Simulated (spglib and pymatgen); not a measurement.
Space group P4/mbm (No. 127); a = b = 8.0601 Å, c = 5.9362 Å, α = β = γ = 90.00°

| atom | site | symmetry | x | y | z |
|---|---|---|---|---|---|
| Rb | 4h | m.2m | 0.3108 | 0.1892 | 0.5000 |
| Rb | 2a | 4/m.. | 0.0000 | 0.0000 | 0.0000 |
| Ti | 2d | m.mm | 0.0000 | 0.5000 | 0.0000 |
| F | 8k | ..m | 0.1140 | 0.3860 | 0.2277 |
| F | 2b | 4/m.. | 0.5000 | 0.5000 | 0.5000 |
| F | 4g | m.2m | 0.3355 | 0.1645 | 0.0000 |

Q: List all atoms of the conventional cell.

A: 22 atoms, in fractional coordinates:

| atom | x | y | z |
|---|---|---|---|
| Rb | 0.1892 | 0.6892 | 0.5000 |
| Rb | 0.3108 | 0.1892 | 0.5000 |
| Rb | 0.6892 | 0.8108 | 0.5000 |
| Rb | 0.8108 | 0.3108 | 0.5000 |
| Rb | 0.0000 | 0.0000 | 0.0000 |
| Rb | 0.5000 | 0.5000 | 0.0000 |
| Ti | 0.0000 | 0.5000 | 0.0000 |
| Ti | 0.5000 | 0.0000 | 0.0000 |
| F | 0.1140 | 0.3860 | 0.2277 |
| F | 0.1140 | 0.3860 | 0.7723 |
| F | 0.3860 | 0.8860 | 0.2277 |
| F | 0.3860 | 0.8860 | 0.7723 |
| F | 0.6140 | 0.1140 | 0.2277 |
| F | 0.6140 | 0.1140 | 0.7723 |
| F | 0.8860 | 0.6140 | 0.2277 |
| F | 0.8860 | 0.6140 | 0.7723 |
| F | 0.0000 | 0.0000 | 0.5000 |
| F | 0.5000 | 0.5000 | 0.5000 |
| F | 0.1645 | 0.6645 | 0.0000 |
| F | 0.3355 | 0.1645 | 0.0000 |
| F | 0.6645 | 0.8355 | 0.0000 |
| F | 0.8355 | 0.3355 | 0.0000 |

Structure: Materials Project mp-12245, relaxed with DFT. Worked out with spglib and pymatgen to 0.01 Å.
